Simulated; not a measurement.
DFT, PBE, plane waves, the program's default PAW files: TiSiRu, atoms displaced (from the phase in space group 62, mp-505822) (Si4Ti4Ru4), 12 atoms. Basis and mesh were picked for this test and aren't claimed converged.

```json
{
  "cell": "6.10, 3.95, 7.27 Å; 90, 90, 90°",
  "distance_to_the_nearest_atom": "2.33 to 2.70 Å",
  "task": "md",
  "k mesh": "4×4×2",
  "hamiltonian.xc": "pbe",
  "kind_of_files": "paw",
  "scf.occupations.method": "fermi_dirac",
  "scf.occupations.width": "0.05 eV",
  "output.forces": "true",
  "md.timestep": "1 fs",
  "md.n_steps": "12",
  "md.ensemble": "nve",
  "md.temperature": "300 K",
  "md.initial_velocities": "maxwell_boltzmann",
  "md.seed": "7",
  "binding of workers (--pin)": "off",
  "k-point pools (--kpoint-pools)": "1",
  "memory maximum (--max-ram)": "8GiB",
  "accuracy": "medium (default)",
  "basis.precision": "auto (default)",
  "basis.xc_grid": "2 (default)",
  "scf.mixing.preconditioner": "auto (default)",
  "scf.convergence.dr2_threshold": "1.2e-08 (default)",
  "scf.lower_state_search": "light (default)",
  "k-points after symmetry": "20",
  "bands_at_the_start": "77",
  "electrons": "128",
  "plane waves at Γ": "3441",
  "cutoff (eV)": "420",
  "FFT grid": "45×27×50",
  "symmetry_operations": "1"
}
```

One run each.

All on 4 threads. Base settings, kept where nothing else is said: scf.eigensolver.kind = auto (default), scf.mixing.algorithm = auto (default) (md.density_extrapolation not set). The settings tried:
- the base settings
- scf.mixing.algorithm = anderson
- scf.mixing.algorithm = broyden
- scf.eigensolver.kind = davidson
- md.density_extrapolation = second_order
- md.density_extrapolation = none
- md.density_extrapolation = transplant

Predict which of these converge in the fewest SCF iterations (all cycles of the run, searches included).

Fewest SCF iterations (all cycles of the run, searches included), with those close behind: the base settings (61); scf.eigensolver.kind = davidson (64). Most among those that reach the base run's result: md.density_extrapolation = none (103). All converged.

```
setting                                  SCF iterations (all cycles of the run, searches included)  applications of H to a band        end
---------------------------------------  ---------------------------------------------------------  ---------------------------  ---------
the base settings                                                                               61                       210019  converged
scf.eigensolver.kind = davidson                                                                 64                       334401  converged
md.density_extrapolation = second_order                                                         79                       242568  converged
md.density_extrapolation = transplant                                                           79                       247372  converged
scf.mixing.algorithm = broyden                                                                  81                       245298  converged
scf.mixing.algorithm = anderson                                                                 82                       251098  converged
md.density_extrapolation = none                                                                103                       311230  converged
```

An iteration's cost differs between solvers, so these counts don't give the time.

Keys are those of the program.
